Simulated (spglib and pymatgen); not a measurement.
Simulated powder pattern, Co Kα, λ = 1.79026 Å (kinematic, ideal powder, no thermal factors, no anomalous dispersion; the 14 strongest lines at most, above 1 %, up to 2θ = 90°):

```tsv
2θ (°)	I/Imax (%)
45.59	100
66.45	17
84.30	38
```

Problem. To which candidate does the pattern belong?
A) Ta3W, Fm-3m (No. 225), a = b = c = 6.5343 Å, α = β = γ = 90.00°
B) TaS2, R3m, hexagonal axes (No. 160), a = b = 3.3376 Å, c = 18.9852 Å, α = β = 90.00°, γ = 120.00°
C) TaC, Fm-3m (No. 225), a = b = c = 4.4678 Å, α = β = γ = 90.00°
D) WO3, Pm-3m (No. 221), a = b = c = 3.8062 Å, α = β = γ = 90.00°

Solution. A, Ta3W, Fm-3m (No. 225), a = b = c = 6.5343 Å, α = β = γ = 90.00°

Other candidates: WO3, DFT-relaxed, Materials Project mp-19390; TaS2, DFT-relaxed, Materials Project mp-10014; TaC, DFT-relaxed, Materials Project mp-1086.

Coordinates from mp-1187206 of the Materials Project (computed, not measured). Analysis: spglib and pymatgen, 0.01 Å.
